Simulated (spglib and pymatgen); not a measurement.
Simulated powder pattern, Fe Kα, λ = 1.93735 Å (kinematic, ideal powder, no thermal factors, no anomalous dispersion; the 14 strongest lines at most, above 1 %, up to 2θ = 90°):

```
2θ (°)  I/Imax (%)
------  ----------
16.20          3.8
32.65           19
32.74           22
36.65          100
46.91           30
50.01          5.8
58.27           31
61.01           24
68.46           17
70.84           16
77.93          7.2
78.07          7.1
80.30          8.8
89.40          9.1
```

Problem. Pick the candidate that matches the pattern.
A. CeSm3S4, C2/m (No. 12), a = 13.3029 Å, b = 4.0339 Å, c = 6.9802 Å, α = γ = 90.00°, β = 100.04°
B. MnSO4, Cmcm (No. 63), a = 5.2791 Å, b = 8.0554 Å, c = 6.7649 Å, α = β = γ = 90.00°
C. FeSO4, Cmcm (No. 63), a = 5.2725 Å, b = 7.9510 Å, c = 6.5223 Å, α = β = γ = 90.00°
D. Ce2SO2, P-3m1 (No. 164), a = b = 3.9793 Å, c = 6.8746 Å, α = β = 90.00°, γ = 120.00°

Solution. D, Ce2SO2, P-3m1 (No. 164), a = b = 3.9793 Å, c = 6.8746 Å, α = β = 90.00°, γ = 120.00°

Other candidates: FeSO4, DFT-relaxed, Materials Project mp-19112; MnSO4, DFT-relaxed, Materials Project mp-22554; CeSm3S4, DFT-relaxed, Materials Project mp-1226571.

The structure is the DFT-relaxed one (GGA, GGA+U or r2SCAN) of Materials Project entry mp-3972. Analysis: spglib and pymatgen, 0.01 Å.
